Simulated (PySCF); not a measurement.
Gas-phase reaction: GeHCl3 + GeH3 = GeCl3 + GeH4

Computed with PySCF (xtb for GFN2) and rigid-rotor harmonic-oscillator thermochemistry at 1 bar. † marks an energy on the PBE0/def2-TZVP geometry and frequencies; other levels use their own. MP2 and CCSD(T) freeze the core. 6-31G* has spherical d functions here. Open shells (unrestricted): GeH3 (multiplicity 2), GeCl3 (multiplicity 2); the rest are closed-shell singlets. GFN2 has no spin-polarisation term. B3LYP is the form with VWN-RPA correlation. Ge: all electrons, no relativistic terms. GeH3, GeCl3: computed as isolated molecules; such fragments, hydroxides, amides, oligomers or adducts are transient or little studied in the gas. MP2 isn't extrapolated to the basis-set limit; its ΔH°(298 K) is -5.5 kJ in def2-SVP and -9.5 kJ in def2-TZVPP. CCSD(T) isn't extrapolated to the basis-set limit. The harmonic model lacks anharmonicity and excited electronic states, which grow with temperature; levels with a mode under 35 cm⁻¹ are left out.

```
level              ΔE electronic, kJ  ΔH°(298 K), kJ  ΔS°(298 K), J/K  ΔG°(1800 K), kJ
-----------------  -----------------  --------------  ---------------  ---------------
B3LYP/6-31G*                     -39             -36               -5              -25
CCSD(T)/def2-SVP†                -12             -10               -6                5
GFN2-xTB                        -102             -90               -3              -77
HF/6-31G*                         -8              -6               -7               10
M06-2X/def2-TZVP†                -16             -13               -6                1
MP2/def2-TZVPP†                  -12              -9               -6                5
PBE0/def2-QZVP†                  -26             -23               -6               -9
PBE0/def2-SVP†                   -25             -22               -6               -8
PBE0/def2-TZVP                   -26             -24               -6               -9
```
ΔH° is lowest at GFN2-xTB and highest at HF/6-31G*. No reference value is set beside these.
